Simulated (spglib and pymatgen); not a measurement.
ErSi₂: one structure

A powder of ErSi₂ is hexagonal.

Simulated powder pattern, Cu Kα, λ = 1.54184 Å (kinematic, ideal powder, no thermal factors, no anomalous dispersion; the 18 strongest lines at most, above 1 %, up to 2θ = 90°):

```json
[
 {"2θ (°)": "23.03", "I/Imax (%)": "13"},
 {"2θ (°)": "25.27", "I/Imax (%)": "53"},
 {"2θ (°)": "34.45", "I/Imax (%)": "100"},
 {"2θ (°)": "44.52", "I/Imax (%)": "32"},
 {"2θ (°)": "47.07", "I/Imax (%)": "9.1"},
 {"2θ (°)": "50.71", "I/Imax (%)": "11"},
 {"2θ (°)": "51.88", "I/Imax (%)": "8.1"},
 {"2θ (°)": "54.16", "I/Imax (%)": "14"},
 {"2θ (°)": "57.48", "I/Imax (%)": "23"},
 {"2θ (°)": "66.79", "I/Imax (%)": "19"},
 {"2θ (°)": "70.71", "I/Imax (%)": "6.4"},
 {"2θ (°)": "72.63", "I/Imax (%)": "6.0"},
 {"2θ (°)": "75.49", "I/Imax (%)": "21"},
 {"2θ (°)": "79.23", "I/Imax (%)": "9.1"},
 {"2θ (°)": "82.01", "I/Imax (%)": "5.5"},
 {"2θ (°)": "86.60", "I/Imax (%)": "2.5"},
 {"2θ (°)": "89.34", "I/Imax (%)": "7.3"}
]
```

Assign Miller indices and find the cell.

Centring P, a = b = 4.070 Å, c = 3.862 Å, α = β = 90.00°, γ = 120.00°. Lines: 23.03° (0001), 25.27° (1 0 -1 0), 34.45° (1 0 -1 1), 44.52° (1 1 -2 0), 47.07° (0002), 50.71° (1 1 -2 1), 51.88° (2 0 -2 0), 54.16° (1 0 -1 2), 57.48° (2 0 -2 1), 66.79° (1 1 -2 2), 70.71° (2 1 -3 0), 72.63° (2 0 -2 2), 75.49° (2 1 -3 1), 79.23° (1 0 -1 3), 82.01° (3 0 -3 0), 86.60° (3 0 -3 1), 89.34° (2 1 -3 2). The structure behind the pattern has space group P6/mmm (No. 191); the lines alone need not fix it.

Structure: Materials Project mp-2145, relaxed with DFT. Analysis: spglib and pymatgen, 0.01 Å.
